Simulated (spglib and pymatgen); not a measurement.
The cell below is in an arbitrary setting: basis, origin, orientation and order of atoms are not standard.

```yaml
crystal:
  lattice:
    - [-6.74235, 3.75570, -1.46915]
    - [-1.83203, -4.93906, -4.21838]
    - [-3.78262, 1.39038, 5.41331]
  atoms:
    - { symbol: P, position: [0.86066, 0.19238, 0.46783] }
    - { symbol: P, position: [0.52990, 0.30263, 0.68834] }
    - { symbol: S, position: [0.94931, 0.45711, 0.69354] }
    - { symbol: S, position: [0.44125, 0.34165, 0.04172] }
    - { symbol: S, position: [0.44125, 0.61699, 0.73796] }
    - { symbol: S, position: [0.94931, 0.15335, 0.11444] }
    - { symbol: S, position: [0.94931, 0.87801, 0.41820] }
    - { symbol: S, position: [0.44125, 0.03789, 0.46262] }
    - { symbol: Sn, position: [0.69859, 0.57973, 0.24254] }
    - { symbol: Sn, position: [0.69197, 0.91527, 0.91362] }
```

Problem. What is the symmetry of this crystal? Give space group, standard cell and sites.

Solution. Trigonal, point group -3, Pearson symbol hR10; the primitive cell holds 10 atoms. Sites, in one of the equivalent choices of origin:

Space group R-3, hexagonal axes (No. 148); a = 6.749 Å, b = 6.749 Å, c = 20.466 Å, α = 90.00°, β = 90.00°, γ = 120.00°

```json
[
 {"atom": "Sn", "site": "6c", "symmetry": "3.", "x": "0.0000", "y": "0.0000", "z": "0.1678"},
 {"atom": "P", "site": "6c", "symmetry": "3.", "x": "0.0000", "y": "0.0000", "z": "0.4449"},
 {"atom": "S", "site": "18f", "symmetry": "1", "x": "0.0485", "y": "0.3724", "z": "0.0820"}
]
```

Coordinates from mp-1079752 of the Materials Project (computed, not measured). Analysis: spglib and pymatgen, 0.01 Å.
